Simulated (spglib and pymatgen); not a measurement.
Space group Immm (No. 71); a = 5.135 Å, b = 7.852 Å, c = 16.870 Å, α = β = γ = 90.00°

| atom | site | symmetry | x | y | z |
|---|---|---|---|---|---|
| Ba | 4j | mm2 | 0.0000 | 0.5000 | 0.1313 |
| Ba | 2a | mmm | 0.0000 | 0.0000 | 0.0000 |
| Li | 8l | m.. | 0.0000 | 0.3070 | 0.3252 |
| Bi | 4i | mm2 | 0.0000 | 0.0000 | 0.2137 |
| Bi | 4h | m2m | 0.0000 | 0.1925 | 0.5000 |

Generate every atomic position in the conventional cell.

22 atoms, in fractional coordinates:

```tsv
atom	x	y	z
Ba	0.0000	0.5000	0.1313
Ba	0.0000	0.5000	0.8687
Ba	0.5000	0.0000	0.3687
Ba	0.5000	0.0000	0.6313
Ba	0.0000	0.0000	0.0000
Ba	0.5000	0.5000	0.5000
Li	0.0000	0.3070	0.3252
Li	0.0000	0.3070	0.6748
Li	0.0000	0.6930	0.3252
Li	0.0000	0.6930	0.6748
Li	0.5000	0.1930	0.1748
Li	0.5000	0.1930	0.8252
Li	0.5000	0.8070	0.1748
Li	0.5000	0.8070	0.8252
Bi	0.0000	0.0000	0.2137
Bi	0.0000	0.0000	0.7863
Bi	0.5000	0.5000	0.2863
Bi	0.5000	0.5000	0.7137
Bi	0.0000	0.1925	0.5000
Bi	0.0000	0.8075	0.5000
Bi	0.5000	0.3075	0.0000
Bi	0.5000	0.6925	0.0000
```

Structure: Materials Project mp-1095231, relaxed with DFT. Worked out with spglib and pymatgen to 0.01 Å.
